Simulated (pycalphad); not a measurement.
An equivalent pycalphad script:

```python
from pycalphad import Database, equilibrium, calculate, variables as v
import numpy as np
db = Database('COST507.tdb')
comps = ['ZN', 'SN', 'VA']
phases = ['BCT_A5', 'HCP_ZN', 'LIQUID']
eq = equilibrium(db, comps, phases, {v.X('SN'): 0.588, v.T: np.arange(900, 299, -25), v.P: 101325, v.N: 1}, output=['HM', 'SM'])
```

Computed with pycalphad from the COST 507 light-alloy database (1999), at 1 atm. The data set is of 1999 and partly superseded. Phase fractions are per mole of atoms.

Results at three of the temperatures:

```
T = 850.00 K, P = 101325 Pa, N = 1 mol of atoms
G = -56788 J/mol, H = 25604 J/mol, S = 96.93 J/(mol K)  (SER reference)
chemical potentials (J/mol): Zn -50407, Sn -61258
phase             fraction      x(Zn)      x(Sn)
LIQUID              1.0000     0.4120     0.5880
```

```
T = 825.00 K, P = 101325 Pa, N = 1 mol of atoms
G = -54374 J/mol, H = 24915 J/mol, S = 96.11 J/(mol K)  (SER reference)
chemical potentials (J/mol): Zn -48101, Sn -58770
phase             fraction      x(Zn)      x(Sn)
LIQUID              1.0000     0.4120     0.5880
```

```
T = 425.00 K, P = 101325 Pa, N = 1 mol of atoms
G = -20728 J/mol, H = 3480 J/mol, S = 56.96 J/(mol K)  (SER reference)
chemical potentials (J/mol): Zn -18306, Sn -22426
phase             fraction      x(Zn)      x(Sn)
BCT_A5              0.5906     0.0045     0.9955
HCP_ZN              0.4094     0.9998   0.000167
```

Changes of the phase set, refined by bisection:

```
T (K)     phases above     phases below
-----  ---------------  ---------------
585.3           LIQUID  HCP_ZN + LIQUID
471.7  HCP_ZN + LIQUID  BCT_A5 + HCP_ZN
```

HCP_ZN is hcp (Zn); BCT_A5 is bct (Sn).
